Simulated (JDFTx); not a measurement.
An input for a modified build of JDFTx (CaTl(110), CANDLE, water, 1 M NaCl; bohr, hartree) and the course of its log:

```
lattice \
  7.3047174375 0.0000000000 0.0000000000 \
  0.0000000000 10.3304304633 0.0000000000 \
  0.0000000000 0.0000000000 45.7313722159
coords-type Lattice
ion Ca 0.0000000000 0.5000000000 -0.1703020435 0
ion Ca 0.0000000000 0.0000000000 -0.0564734340 0
ion Ca 0.0000000000 0.5000000000 0.0564734340 0
ion Ca 0.0000000000 0.0000000000 0.1703020435 0
ion Tl 0.5000000000 0.0000000000 -0.1724160333 0
ion Tl 0.5000000000 0.5000000000 -0.0564734340 0
ion Tl 0.5000000000 0.0000000000 0.0564734340 0
ion Tl 0.5000000000 0.5000000000 0.1724160333 0
ion-species pseudo/ca_pbe_v1.upf
ion-species pseudo/tl_pbe_v1.2.upf
elec-cutoff 20 100
elec-ex-corr gga-PBE
coulomb-interaction Slab 001
coulomb-truncation-embed 0 0 0
kpoint-folding 6 4 1
elec-smearing Fermi 0.01
elec-n-bands 61
target-mu -0.060269
electronic-scf nIterations 100 energyDiffThreshold 1e-07
fluid LinearPCM
pcm-variant CANDLE
fluid-solvent H2O
fluid-cation Na+ 1
fluid-anion Cl- 1
fluid-minimize nIterations 400 knormThreshold 1e-12
wavefunction read f0.wfns
elec-initial-eigenvals f0.eigenvals
elec-initial-fillings read f0.fillings
fluid-initial-state f0.fluidState
dump-name f0_u0.$VAR
dump End State Ecomponents EigStats BandEigs Forces ElecDensity IonicPositions Fillings Kpoints Dtot FluidDebug BoundCharge FluidDensity
```

```
[one cycle in 5 is shown, and the last three; fluid-solver lines are left out]
	FillingsUpdate:  mu: -0.060269000  nElectrons: 96.946407
SCF: Cycle:  0   G: -344.013991404257069   dG: +2.368e+00   |Residual|: 1.305e-01   |deigs|: 1.057e-05
	FillingsUpdate:  mu: -0.060269000  nElectrons: 107.820501
SCF: Cycle:  5   G: -314.300031717502975   dG: +3.109e+01   |Residual|: 5.107e-01   |deigs|: 6.007e-02
	FillingsUpdate:  mu: -0.060269000  nElectrons: 105.278655
SCF: Cycle: 10   G: -323.785924022092672   dG: -5.331e-01   |Residual|: 4.100e-01   |deigs|: 7.438e-04
	FillingsUpdate:  mu: -0.060269000  nElectrons: 107.665151
SCF: Cycle: 15   G: -308.382159412986596   dG: +8.432e+00   |Residual|: 6.958e-01   |deigs|: 6.597e-03
	FillingsUpdate:  mu: -0.060269000  nElectrons: 97.083639
SCF: Cycle: 20   G: -344.095362694296171   dG: +1.575e+00   |Residual|: 1.478e-01   |deigs|: 1.312e-02
	FillingsUpdate:  mu: -0.060269000  nElectrons: 96.565983
SCF: Cycle: 25   G: -344.634578388701357   dG: +1.107e+00   |Residual|: 1.468e-01   |deigs|: 1.049e-02
	FillingsUpdate:  mu: -0.060269000  nElectrons: 91.463272
SCF: Cycle: 30   G: -346.153024338613363   dG: +1.452e-01   |Residual|: 5.887e-02   |deigs|: 2.238e-02
	FillingsUpdate:  mu: -0.060269000  nElectrons: 98.330960
SCF: Cycle: 35   G: -341.638263441042568   dG: +2.451e+00   |Residual|: 1.795e-01   |deigs|: 1.114e-02
	FillingsUpdate:  mu: -0.060269000  nElectrons: 97.370003
SCF: Cycle: 40   G: -342.822177450942377   dG: -3.428e+00   |Residual|: 1.588e-01   |deigs|: 1.283e-02
	FillingsUpdate:  mu: -0.060269000  nElectrons: 92.381500
SCF: Cycle: 45   G: -346.346625923361273   dG: -5.673e-01   |Residual|: 2.074e-02   |deigs|: 1.444e-02
	FillingsUpdate:  mu: -0.060269000  nElectrons: 95.974158
SCF: Cycle: 50   G: -344.786013124646900   dG: +5.456e-01   |Residual|: 1.101e-01   |deigs|: 5.029e-03
	FillingsUpdate:  mu: -0.060269000  nElectrons: 96.385337
SCF: Cycle: 55   G: -344.377749948578810   dG: +9.812e-01   |Residual|: 1.227e-01   |deigs|: 7.927e-03
	FillingsUpdate:  mu: -0.060269000  nElectrons: 92.499528
SCF: Cycle: 60   G: -346.353602647712535   dG: -2.701e-03   |Residual|: 1.943e-02   |deigs|: 2.707e-03
	FillingsUpdate:  mu: -0.060269000  nElectrons: 96.008438
SCF: Cycle: 65   G: -344.484096246108322   dG: +1.091e+00   |Residual|: 1.170e-01   |deigs|: 9.532e-03
	FillingsUpdate:  mu: -0.060269000  nElectrons: 96.150410
SCF: Cycle: 70   G: -344.334631154121212   dG: +7.794e-01   |Residual|: 1.213e-01   |deigs|: 6.075e-03
	FillingsUpdate:  mu: -0.060269000  nElectrons: 93.581227
SCF: Cycle: 75   G: -345.883879112687282   dG: -7.981e-01   |Residual|: 6.362e-02   |deigs|: 9.186e-03
	FillingsUpdate:  mu: -0.060269000  nElectrons: 93.485102
SCF: Cycle: 80   G: -346.258659923073708   dG: -2.369e-01   |Residual|: 3.702e-02   |deigs|: 5.484e-03
	FillingsUpdate:  mu: -0.060269000  nElectrons: 96.156850
SCF: Cycle: 85   G: -344.492913224846234   dG: +1.429e+00   |Residual|: 1.164e-01   |deigs|: 1.369e-02
	FillingsUpdate:  mu: -0.060269000  nElectrons: 97.045416
SCF: Cycle: 90   G: -343.254031552766946   dG: +6.528e-03   |Residual|: 1.489e-01   |deigs|: 1.791e-03
	FillingsUpdate:  mu: -0.060269000  nElectrons: 92.420975
SCF: Cycle: 95   G: -346.261597348219084   dG: -9.219e-01   |Residual|: 4.254e-02   |deigs|: 1.659e-02
	FillingsUpdate:  mu: -0.060269000  nElectrons: 93.630354
SCF: Cycle: 97   G: -346.034161381067179   dG: -5.457e-01   |Residual|: 5.700e-02   |deigs|: 7.489e-03
	FillingsUpdate:  mu: -0.060269000  nElectrons: 91.529948
SCF: Cycle: 98   G: -346.341314123977270   dG: -3.072e-01   |Residual|: 2.636e-02   |deigs|: 1.670e-02
	FillingsUpdate:  mu: -0.060269000  nElectrons: 91.738160
SCF: Cycle: 99   G: -346.363715799353656   dG: -2.240e-02   |Residual|: 2.166e-02   |deigs|: 1.497e-03
SCF: None of the convergence criteria satisfied after 100 iterations.
IonicMinimize: Iter:   0  G: -346.363715799353656  |grad|_K:  0.000e+00
IonicMinimize: Converged (|grad|_K<1.000000e-04).
```

This run gave no converged result. The electronic loop ended without meeting its threshold, so the last energy, electron count and forces aren't results.
